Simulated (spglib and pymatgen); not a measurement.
## BaCeO₃: a form to analyse

This cell was written in a non-standard basis with a shifted origin.

```
BaCeO3
1.0
    6.62770    -2.93948    -5.05106
    2.59613    -3.68738    -9.71396
    1.86699     1.09399    -5.82006
Ba Ce O
2 2 6
Direct
  0.15129   0.91130   0.19165
  0.65129   0.91130   0.19165
  0.40129   0.41130   0.19165
  0.90129   0.41130   0.19165
  0.65129   0.34386   0.32653
  0.71873   0.34386   0.75909
  0.21873   0.91130   0.62421
  0.08385   0.47874   0.62421
  0.15129   0.47874   0.05677
  0.58385   0.91130   0.75909
```

Problem. What is the symmetry of this crystal? Give space group, standard cell and sites.

Solution. Trigonal, point group -3m, Pearson symbol hR10; the primitive cell holds 10 atoms. Sites, in one of the equivalent choices of origin:

Space group R-3c, hexagonal axes (No. 167); a = 6.287 Å, b = 6.287 Å, c = 15.114 Å, α = 90.00°, β = 90.00°, γ = 120.00°

```csv
atom,site,symmetry,x,y,z
Ba,6a,32,0.0000,0.0000,0.2500
Ce,6b,-3.,0.0000,0.0000,0.0000
O,18e,.2,0.5674,0.5674,0.2500
```

Structure: Materials Project mp-4900, relaxed with DFT. (spglib and pymatgen; tolerance 0.01 Å.)
